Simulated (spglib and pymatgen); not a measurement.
Space group Amm2 (No. 38); a = 4.0838 Å, b = 4.0502 Å, c = 21.2959 Å, α = 90.00°, β = 90.00°, γ = 90.00°

| atom | site | symmetry | x | y | z |
|---|---|---|---|---|---|
| Er | 2a | mm2 | 0.0000 | 0.0000 | 0.9950 |
| Er | 2a | mm2 | 0.0000 | 0.0000 | 0.3312 |
| Cu | 2b | mm2 | 0.5000 | 0.5000 | 0.2759 |
| Ge | 2a | mm2 | 0.0000 | 0.0000 | 0.7147 |
| Ge | 2a | mm2 | 0.0000 | 0.0000 | 0.5976 |
| Ge | 2b | mm2 | 0.5000 | 0.5000 | 0.9582 |
| Ge | 2b | mm2 | 0.5000 | 0.5000 | 0.3846 |
| Ge | 2b | mm2 | 0.5000 | 0.5000 | 0.5969 |
| Ge | 2b | mm2 | 0.5000 | 0.5000 | 0.7149 |

Task: List the strongest reflections for neutron radiation (λ = 1.5401 Å).

Result: Simulated powder pattern, neutron, λ = 1.5401 Å (kinematic, ideal powder, no thermal factors, coherent scattering alone; the 30 strongest lines at most, above 1 %, up to 2θ = 90°):

```tsv
2θ (°)	d (Å)	I/Imax (%)	hkl
31.35	2.850	12	(111)
33.41	2.679	14	(106)
33.59	2.665	100	(113)
33.63	2.662	17	(008)
36.91	2.432	12	(017)
37.70	2.383	24	(115)
43.24	2.090	27	(117)
44.28	2.043	20	(019)
44.31	2.042	39	(200)
44.70	2.025	39	(020)
49.85	1.827	30	(119)
56.47	1.628	10	(1 0 12)
56.76	1.620	14	(208)
56.94	1.615	11	(126)
57.08	1.612	13	(028)
58.99	1.564	11	(217)
64.44	1.444	22	(219)
64.76	1.438	43	(220)
67.78	1.381	9.2	(1 2 10)
74.44	1.273	17	(1 1 15)
74.68	1.270	27	(313)
74.74	1.269	14	(1 2 12)
74.99	1.265	18	(228)
75.25	1.261	27	(133)
80.51	1.192	10	(2 2 10)
80.82	1.188	11	(317)
81.37	1.181	11	(137)
85.65	1.133	14	(319)
86.19	1.127	14	(139)
87.63	1.112	8.9	(0 2 16)+(233)
```

Coordinates from mp-1080743 of the Materials Project (computed, not measured). Analysis: spglib and pymatgen, 0.01 Å.
